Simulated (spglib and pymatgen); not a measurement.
# Li2PdO3: a form to analyse

The cell below is in an arbitrary setting: basis, origin, orientation and order of atoms are not standard.

```
Li2PdO3
1.0
   -3.44190    -3.16066    -2.04498
   -0.08901     6.51643     0.67978
    0.82129     4.34134    -3.84335
Li O Pd
4 6 2
Direct
  0.15481   0.32761   0.55830
  0.48187   0.00055   0.88536
  0.81834   0.66408   0.72183
  0.81834   0.66408   0.22183
  0.31304   0.15878   0.98949
  0.62856   0.82130   0.79982
  0.00812   0.50686   0.64384
  0.32364   0.16938   0.45417
  0.66112   0.85386   0.29684
  0.97556   0.47430   0.14682
  0.48504   0.99738   0.38853
  0.15164   0.33078   0.05513
```

Question: Reduce this cell to its standard setting and name the space group.

Answer: Monoclinic, point group 2/m, Pearson symbol mS24; the primitive cell holds 12 atoms. Sites, in one of the equivalent choices of origin:

Space group C2/m (No. 12); a = 5.104 Å, b = 8.833 Å, c = 5.059 Å, α = 90.00°, β = 109.63°, γ = 90.00°

| atom | site | symmetry | x | y | z |
|---|---|---|---|---|---|
| Li | 2d | 2/m | 0.0000 | 0.5000 | 0.5000 |
| Li | 4h | 2 | 0.5000 | 0.3365 | 0.5000 |
| Li | 2a | 2/m | 0.0000 | 0.0000 | 0.0000 |
| Pd | 4g | 2 | 0.0000 | 0.3333 | 0.0000 |
| O | 4i | m | 0.2323 | 0.5000 | 0.2376 |
| O | 8j | 1 | 0.2515 | 0.1735 | 0.2352 |

Structure: Materials Project mp-760483, relaxed with DFT. (spglib and pymatgen; tolerance 0.01 Å.)
